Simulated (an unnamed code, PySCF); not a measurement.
Energy difference R1 + 2.5 R2 → P1 + P2 + 2 P3, each structure at its B3LYP-D3(BJ)/def2-TZVP stationary point, reached from a drawn start (curvature not checked).
R1: Cl2MoO2 (SMILES [O]=[Mo](=[O])([Cl])[Cl]), charge 0, multiplicity 1.
P1, HMoO (SMILES [OH][Mo]) (charge 0, multiplicity 6):
```xyz
3

Mo    -0.3469     0.0000    -1.4316
O     -0.2563     0.0000     0.4966
H      0.6030     0.0000     0.9349
```
R2, H2 (SMILES [H][H]) (charge 0, multiplicity 1):
```xyz
2

H      0.000     0.000     0.372
H      0.000     0.000    -0.372
```
P2: H2O (SMILES O), charge 0, multiplicity 1.
P3, HCl (SMILES Cl) (charge 0, multiplicity 1):
```xyz
2

Cl     0.0000     0.0000     0.6410
H      0.0000     0.0000    -0.6410
```

P less R. No zero-point or thermal terms; singlets are restricted closed shells; open shells are unrestricted; no spin–orbit coupling. The spin states of the d-block species are the ones drawn and need not be the lowest.

Correlated levels freeze the cores.

The values were computed with the unnamed code; PySCF for the D3/D4 terms. No computed number here is a measurement. Elements past Kr take the def2 small-core potentials, without spin–orbit coupling.

PBE/def2-TZVPP gives 141.66 kcal/mol for the reaction energy.

Question: Predict the shift from PBE, with its sign, for: PBE-D3(BJ)/def2-TZVPP, r2SCAN/def2-TZVPP, B3LYP/def2-TZVPP, wB97M-V/def2-TZVPP, B2PLYP/def2-TZVPP, MP2/def2-QZVPP, CCSD(T)/def2-QZVPP.

Answer: PBE-D3(BJ)/def2-TZVPP 2.76; r2SCAN/def2-TZVPP -11.90; B3LYP/def2-TZVPP -21.64; wB97M-V/def2-TZVPP -35.25; B2PLYP/def2-TZVPP -6.33; MP2/def2-QZVPP 11.43; CCSD(T)/def2-QZVPP -27.31 kcal/mol. 2 of 7 lie above PBE; the widest gap is to wB97M-V/def2-TZVPP.
